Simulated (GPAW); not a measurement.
## Y2NO2 MXene monolayer in an electric field

Aim: the dipole that a field along the normal induces in Y2NO2 MXene monolayer.

Method: GPAW, PAW setups; layer in a repeated cell with vacuum, relaxation of atoms and in-plane cell, in the first sound run; inputs show where later runs differ, in GPAW 26.7.0.

Report form: the programs' logs are mostly left out.

## Step 1: Starting point

The cell holds 5 atoms: 2 O, 2 Y and 1 N. Its edges and angles: a = 3.406 Å, b = 3.406 Å, c = 19.333 Å, α = 90.0°, β = 90.0°, γ = 120.0°. Vacuum lies along c.

## Step 2: Relaxation

Forces are removed first; all later runs use this geometry.

run.py

```python
import json
import numpy as np
from ase import Atoms
from ase.filters import FrechetCellFilter
from ase.optimize import BFGS
from gpaw import GPAW, PW

slab = Atoms(
    ['O', 'Y', 'N', 'Y', 'O'],
    positions=[
        [-0.00000, 1.96661, 7.00000],
        [1.70313, 0.98330, 8.32264],
        [0.00000, 0.00000, 9.66665],
        [-0.00000, 1.96661, 11.01067],
        [1.70313, 0.98330, 12.33331]],
    cell=[[3.40626, 0.0, 0.0], [-1.70313, 2.94991, 0.0], [0.0, 0.0, 19.3333]],
    pbc=[True, True, True])

slab.calc = GPAW(mode=PW(600), xc='PBE', kpts={'size': (9, 9, 1), 'gamma': True},
                 occupations={'name': 'fermi-dirac', 'width': 0.05}, nbands='160%',
                 convergence={'density': 1e-05}, maxiter=200,
                 symmetry={'tolerance': 1e-3}, txt='slab.txt')
result = {}
# The in-plane cell is free; stress needs a cell that repeats along all three vectors
path = []
opt = BFGS(FrechetCellFilter(slab, mask=[1, 1, 0, 0, 0, 1]), maxstep=0.2)
opt.attach(lambda: path.append((slab.get_potential_energy(), slab.positions.tolist(), slab.get_forces().tolist())))
result['relaxed'] = bool(opt.run(fmax=0.02, steps=45))
result['path'] = path
result['cell'] = slab.cell.tolist()
print('in-plane lattice', slab.cell.cellpar().round(4)[[0, 1, 5]])
energy = slab.get_potential_energy()
fermi = slab.calc.get_fermi_level()
v = slab.calc.get_electrostatic_potential().mean((0, 1)) - fermi
n = slab.calc.get_pseudo_density().mean((0, 1))
L = slab.cell[2, 2]
z = np.arange(len(v)) * L / len(v)
low, high = slab.positions[:, 2].min(), slab.positions[:, 2].max()
below, above = np.interp([low - 4.8, high + 4.8], z, v)
slopes = [np.interp(x, z, np.gradient(v, z)) for x in (low - 4.8, high + 4.8)]
eps = np.array([[slab.calc.get_eigenvalues(k, s) for k in range(len(slab.calc.get_ibz_k_points()))]
                for s in range(slab.calc.get_number_of_spins())]) - fermi
top, bottom = eps[eps < 0].max(), eps[eps > 0].min()
dipole = slab.get_dipole_moment()[2]
print(f'energy {energy:.4f} eV, Fermi level {fermi:.4f} eV, dipole {dipole:.5f} e A')
print(f'potential 4.8 A off the faces, from the Fermi level: lower {below:.4f} eV, upper {above:.4f} eV')
print(f'slope of the potential there: lower {slopes[0]:.5f}, upper {slopes[1]:.5f} eV/A')
print(f'nearest levels on the mesh: {top:.4f} and {bottom:.4f} eV')
print('magnetic moment', round(slab.get_magnetic_moment(), 3))
result.update(energy=energy, fermi=fermi, dipole=dipole, below=below, above=above, slopes=slopes, edges=[top, bottom],
              z=z.tolist(), v=v.tolist(), n=n.tolist(), positions=slab.positions.tolist(),
              forces=slab.get_forces(apply_constraint=False).tolist(), moments=slab.get_magnetic_moments().tolist())
json.dump(result, open('result.json', 'w'))
```

Launch:

```sh
> OMP_NUM_THREADS=1 OPENBLAS_NUM_THREADS=1 python run.py
```

Elapsed: 6.2 min, on 1 thread of Intel Xeon Platinum 8375C at 2.90GHz (Ice Lake), shared host; peak memory 0.44 GiB.

This step gave:

* dipole along the normal: 1.41e-4 e·Å
* levels nearest the Fermi level on the mesh: -0.004491, 0.01365 eV from the Fermi level

Table of electrostatic potential energy of an electron (without an applied field's), less the Fermi level, planar mean by z:

| z (Å) | electrostatic potential energy of an electron (without an applied field's), less the Fermi level, planar mean (eV) |
| --- | --- |
| 0.0 | 6.68 |
| 0.5 | 6.68 |
| 1.0 | 6.68 |
| 1.5 | 6.68 |
| 2.0 | 6.68 |
| 2.5 | 6.68 |
| 3.0 | 6.68 |
| 3.5 | 6.68 |
| 4.0 | 6.68 |
| 4.5 | 6.68 |
| 5.0 | 6.67 |
| 5.5 | 6.62 |
| 6.0 | 6.38 |
| 6.5 | 5.17 |
| 7.0 | -1.47 |
| 7.5 | -11.4 |
| 8.0 | -16.3 |
| 8.5 | -10.1 |
| 9.0 | -1.02 |
| 9.5 | -4.61 |
| 10.0 | -1.76 |
| 10.5 | -2.94 |
| 11.0 | -14.0 |
| 11.5 | -14.3 |
| 12.0 | -10.3 |
| 12.5 | 2.01 |
| 13.0 | 5.81 |
| 13.5 | 6.50 |
| 14.0 | 6.64 |
| 14.5 | 6.67 |
| 15.0 | 6.68 |
| 15.5 | 6.68 |
| 16.0 | 6.68 |
| 16.5 | 6.68 |
| 17.0 | 6.68 |
| 17.5 | 6.68 |
| 18.0 | 6.68 |
| 18.5 | 6.68 |
| 19.0 | 6.68 |

The pseudo valence density, planar mean oscillates, so the rows of the table below give means over windows of 1 Å about each position, cut where the curve ends. Its maxima inside the range that stand out by 2 % of the span (Å: e/Å³): 8.1: 0.943, 9.7: 0.518, 11.2: 0.943. Its minima: 9.0: 0.293, 10.4: 0.293.

Table of pseudo valence density, planar mean by z; means over each step:

```
z (Å)  pseudo valence density, planar mean (e/Å³)
    4                                      4.5e-5
    5                                     0.00104
    6                                      0.0284
    7                                       0.504
    8                                       0.848
    9                                       0.387
   10                                       0.415
   11                                       0.696
   12                                       0.732
   13                                      0.0910
   14                                     0.00304
   15                                      1.3e-4
   16                                      5.9e-6
```

The relaxation lowered the energy of the cell by 2.17 eV (energies extrapolated to zero smearing; the optimiser's log prints free energies). The largest force left on a free atom is 0.016 eV/Å.

## Step 3: The slab's potential

The work function is the vacuum plateau of the electrostatic potential less the Fermi level; a dipole layer lets the two faces have plateaus of their own.

This step: GPAW, PAW setups; slab in vacuum (GPAW 26.7.0).

The cell differs from the one that the last finished run ended in (c 19.333 → 18.695 Å).

Changes to run.py since step 2:

```diff
@@ -3,4 +3,2 @@
 from ase import Atoms
-from ase.filters import FrechetCellFilter
-from ase.optimize import BFGS
 from gpaw import GPAW, PW
@@ -10,23 +8,16 @@
     positions=[
-        [-0.00000, 1.96661, 7.00000],
-        [1.70313, 0.98330, 8.32264],
-        [0.00000, 0.00000, 9.66665],
-        [-0.00000, 1.96661, 11.01067],
-        [1.70313, 0.98330, 12.33331]],
-    cell=[[3.40626, 0.0, 0.0], [-1.70313, 2.94991, 0.0], [0.0, 0.0, 19.3333]],
-    pbc=[True, True, True])
+        [0.00000, 2.01258, 7.00000],
+        [1.74294, 1.00628, 7.78995],
+        [0.00000, 0.00000, 9.34738],
+        [0.00000, 2.01258, 10.90483],
+        [1.74294, 1.00628, 11.69478]],
+    cell=[[3.48588, -0.0, 0.0], [-1.74294, 3.01886, 0.0], [0.0, 0.0, 18.6948]],
+    pbc=[True, True, False])
 
-slab.calc = GPAW(mode=PW(600), xc='PBE', kpts={'size': (9, 9, 1), 'gamma': True},
+slab.calc = GPAW(mode=PW(500), xc='PBE', kpts={'size': (9, 9, 1), 'gamma': True},
                  occupations={'name': 'fermi-dirac', 'width': 0.05}, nbands='160%',
                  convergence={'density': 1e-05}, maxiter=200,
+                 poissonsolver={'dipolelayer': 'xy'},
                  symmetry={'tolerance': 1e-3}, txt='slab.txt')
 result = {}
-# The in-plane cell is free; stress needs a cell that repeats along all three vectors
-path = []
-opt = BFGS(FrechetCellFilter(slab, mask=[1, 1, 0, 0, 0, 1]), maxstep=0.2)
-opt.attach(lambda: path.append((slab.get_potential_energy(), slab.positions.tolist(), slab.get_forces().tolist())))
-result['relaxed'] = bool(opt.run(fmax=0.02, steps=45))
-result['path'] = path
-result['cell'] = slab.cell.tolist()
-print('in-plane lattice', slab.cell.cellpar().round(4)[[0, 1, 5]])
 energy = slab.get_potential_energy()
```

The job ended after 31 s (1 thread; peak memory 0.22 GiB).

This step gave:

* dipole along the normal: -3.51e-4 e·Å
* levels nearest the Fermi level on the mesh: -0.003223, 0.01358 eV from the Fermi level
* upper work function: 6.689 eV
* lower work function: 6.683 eV

The electrostatic potential energy of an electron (without an applied field's), less the Fermi level, planar mean by z:

z (Å), electrostatic potential energy of an electron (without an applied field's), less the Fermi level, planar mean (eV) and a bar from the least value:
```
        0        6.7 ##############################
        1        6.7 ##############################
        2        6.7 ##############################
        3        6.7 ##############################
        4        6.7 ##############################
        5        6.6 ##############################
        6        5.9 #############################
        7      -10.0 ########
        8      -14.3 ###
        9       -1.6 ###################
       10       -0.9 ####################
       11      -16.3 
       12       -1.9 ###################
       13        6.4 ##############################
       14        6.7 ##############################
       15        6.7 ##############################
       16        6.7 ##############################
       17        6.7 ##############################
       18        6.7 ##############################
```

The pseudo valence density, planar mean oscillates, so the rows of the table below give means over windows of 1 Å about each position, cut where the curve ends. Its maxima inside the range that stand out by 2 % of the span (Å: e/Å³): 7.6: 0.939, 9.3: 0.515, 11.1: 0.939. Its minima: 8.6: 0.298, 10.1: 0.298.

Table of pseudo valence density, planar mean by z; means over each step:

```csv
z (Å),"pseudo valence density, planar mean (e/Å³)"
3,6.8e-6
4,1.3e-4
5,0.00292
6,0.0852
7,0.726
8,0.703
9,0.413
10,0.386
11,0.845
12,0.514
13,0.0306
14,0.00112
15,4.8e-5
```

Force by atom:

| atom | x (eV/Å) | y (eV/Å) | z (eV/Å) | size |
| --- | --- | --- | --- | --- |
| O1 | 0.0000 | 0.0000 | 0.0715 | 0.0715 |
| Y2 | 0.0000 | 0.0000 | -0.0190 | 0.0190 |
| N3 | 0.0000 | 0.0000 | 0.0000 | 0.0000 |
| Y4 | 0.0000 | 0.0000 | 0.0190 | 0.0190 |
| O5 | 0.0000 | 0.0000 | -0.0715 | 0.0715 |

The potential is flat to 0.001 eV/Å where it is read, so the vacuum is wide enough.

## Step 4: In a field

A uniform field along the normal polarises the slab; the atoms stay fixed, so this is the electronic response alone.

Changes to run.py since step 3:

```diff
@@ -4,2 +4,3 @@
 from gpaw import GPAW, PW
+from gpaw.external import ConstantElectricField
 
@@ -20,2 +21,3 @@
                  poissonsolver={'dipolelayer': 'xy'},
+                 external=ConstantElectricField(-0.2, [0, 0, 1]),
                  symmetry={'tolerance': 1e-3}, txt='slab.txt')
```

It took 1.9 min on 1 thread; peak memory 0.37 GiB.

Numbers from this step:

```
dipole along the normal                                         : -0.06671 e·Å
levels nearest the Fermi level on the mesh                      : -0.003145, 0.01340 eV from the Fermi level
potential below the slab, the applied field's own ramp left out : 6.114 eV from the Fermi level
potential above the slab, the applied field's own ramp left out : 7.261 eV from the Fermi level
```

Electrostatic potential energy of an electron (without an applied field's), less the Fermi level, planar mean against z:

z (Å), electrostatic potential energy of an electron (without an applied field's), less the Fermi level, planar mean (eV) and a bar from the least value:
```
      0.0        6.7 #############################
      0.5        6.1 #############################
      1.0        6.1 #############################
      1.5        6.1 #############################
      2.0        6.1 #############################
      2.5        6.1 #############################
      3.0        6.1 #############################
      3.5        6.1 #############################
      4.0        6.1 #############################
      4.5        6.1 #############################
      5.0        6.1 ############################
      5.5        6.0 ############################
      6.0        5.3 ###########################
      6.5        1.7 #######################
      7.0      -10.5 #######
      7.5      -14.4 ##
      8.0      -14.5 ##
      8.5       -3.3 ################
      9.0       -1.7 ##################
      9.5       -4.8 ##############
     10.0       -0.8 ####################
     10.5       -9.6 ########
     11.0      -16.0 
     11.5      -11.1 ######
     12.0       -1.4 ###################
     12.5        5.6 ############################
     13.0        6.9 ##############################
     13.5        7.2 ##############################
     14.0        7.2 ##############################
     14.5        7.3 ##############################
     15.0        7.3 ##############################
     15.5        7.3 ##############################
     16.0        7.3 ##############################
     16.5        7.3 ##############################
     17.0        7.3 ##############################
     17.5        7.3 ##############################
     18.0        7.3 ##############################
     18.5        7.0 ##############################
```

Force by atom:

```csv
atom,x (eV/Å),y (eV/Å),z (eV/Å),size
O1,-0.001,0.000,0.139,0.139
Y2,0.001,0.000,-0.098,0.098
N3,0.000,0.000,0.025,0.025
Y4,-0.001,0.000,-0.062,0.062
O5,0.001,0.000,-0.001,0.001
```

The dipole is now -0.0667 e Å, against -3.5e-4 in the run without a field.

## Step 5: Field on

Changes to run.py since step 4:

```diff
@@ -21,3 +21,3 @@
                  poissonsolver={'dipolelayer': 'xy'},
-                 external=ConstantElectricField(-0.2, [0, 0, 1]),
+                 external=ConstantElectricField(-0.1, [0, 0, 1]),
                  symmetry={'tolerance': 1e-3}, txt='slab.txt')
```

Elapsed: 98 s, on 1 thread; peak memory 0.37 GiB.

This step gave:

```yaml
dipole_along_the_normal: -0.03334 e·Å
levels_nearest_the_fermi_level_on_the_mesh: -0.003152, 0.01347 eV from the Fermi level
potential_below_the_slab_the_applied_field_s_own_ramp_left_out: 6.400 eV from the Fermi level
potential_above_the_slab_the_applied_field_s_own_ramp_left_out: 6.973 eV from the Fermi level
```

The electrostatic potential energy of an electron (without an applied field's), less the Fermi level, planar mean by z:

```
z (Å)  electrostatic potential energy of an electron (without an applied field's), less the Fermi level, planar mean (eV)
  0.0                                                                                                                6.69
  0.5                                                                                                                6.40
  1.0                                                                                                                6.40
  1.5                                                                                                                6.40
  2.0                                                                                                                6.40
  2.5                                                                                                                6.40
  3.0                                                                                                                6.40
  3.5                                                                                                                6.40
  4.0                                                                                                                6.40
  4.5                                                                                                                6.39
  5.0                                                                                                                6.36
  5.5                                                                                                                6.24
  6.0                                                                                                                5.58
  6.5                                                                                                                1.98
  7.0                                                                                                               -10.2
  7.5                                                                                                               -14.3
  8.0                                                                                                               -14.4
  8.5                                                                                                               -3.22
  9.0                                                                                                               -1.68
  9.5                                                                                                               -4.85
 10.0                                                                                                              -0.870
 10.5                                                                                                               -9.66
 11.0                                                                                                               -16.2
 11.5                                                                                                               -11.2
 12.0                                                                                                               -1.63
 12.5                                                                                                                5.37
 13.0                                                                                                                6.65
 13.5                                                                                                                6.90
 14.0                                                                                                                6.96
 14.5                                                                                                                6.97
 15.0                                                                                                                6.97
 15.5                                                                                                                6.97
 16.0                                                                                                                6.97
 16.5                                                                                                                6.97
 17.0                                                                                                                6.97
 17.5                                                                                                                6.97
 18.0                                                                                                                6.97
 18.5                                                                                                                6.85
```

Force by atom:

```csv
atom,x (eV/Å),y (eV/Å),z (eV/Å),size
O1,-0.001,0.000,0.105,0.105
Y2,0.001,0.000,-0.059,0.059
N3,0.000,0.000,0.012,0.012
Y4,-0.001,0.000,-0.021,0.021
O5,0.001,0.000,-0.036,0.036
```

The dipole is now -0.0333 e Å, against -3.5e-4 in the run without a field.

## Step 6: In a field

Changes to run.py since step 5:

```diff
@@ -21,3 +21,3 @@
                  poissonsolver={'dipolelayer': 'xy'},
-                 external=ConstantElectricField(-0.1, [0, 0, 1]),
+                 external=ConstantElectricField(-0.05, [0, 0, 1]),
                  symmetry={'tolerance': 1e-3}, txt='slab.txt')
```

The job ended after 99 s (1 thread; peak memory 0.37 GiB).

## Step 7: In a field

Changes to run.py since step 6:

```diff
@@ -21,3 +21,3 @@
                  poissonsolver={'dipolelayer': 'xy'},
-                 external=ConstantElectricField(-0.05, [0, 0, 1]),
+                 external=ConstantElectricField(0.05, [0, 0, 1]),
                  symmetry={'tolerance': 1e-3}, txt='slab.txt')
```

It took 1.9 min on 1 thread; peak memory 0.37 GiB.

(Part 1 of 2 ends here.)

[Logs are printed without paths, hosts, clocks, repeated set-up lines and the standing remarks that a program may print on its own settings, such as how far it seeks lower states.]

[Hosts, paths, dates, database ids (printed as entryN), source tags and the programs' standing remarks are cut or masked in the printed files.]
